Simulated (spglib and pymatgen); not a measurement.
Space group I4mm (No. 107); a = b = 3.8698 Å, c = 12.5669 Å, α = β = γ = 90.00°

```tsv
atom	site	symmetry	x	y	z
Sr	2a	4mm	0.0000	0.0000	0.6396
La	2a	4mm	0.0000	0.0000	0.3602
Cu	2a	4mm	0.0000	0.0000	0.0019
O	4b	2mm.	0.0000	0.5000	0.4944
O	2a	4mm	0.0000	0.0000	0.8355
O	2a	4mm	0.0000	0.0000	0.1738
```

What layers does a cut along (110) meet, and what is the surface unit cell?

Surface mesh 5.473 Å × 6.853 Å, angle 113.5°, area 34.39 Å². The stacking repeats (up to a lateral shift) every 2.736 Å. Layers (atoms within 0.1 Å grouped), per mesh:

```tsv
layer	height (Å)	atoms	gap to next (Å)
1	0.00	O2	1.37
2	1.37	Cu La O2 Sr	1.37
```

Coordinates from mp-1218202 of the Materials Project (computed, not measured). By spglib and pymatgen, symprec 0.01 Å.
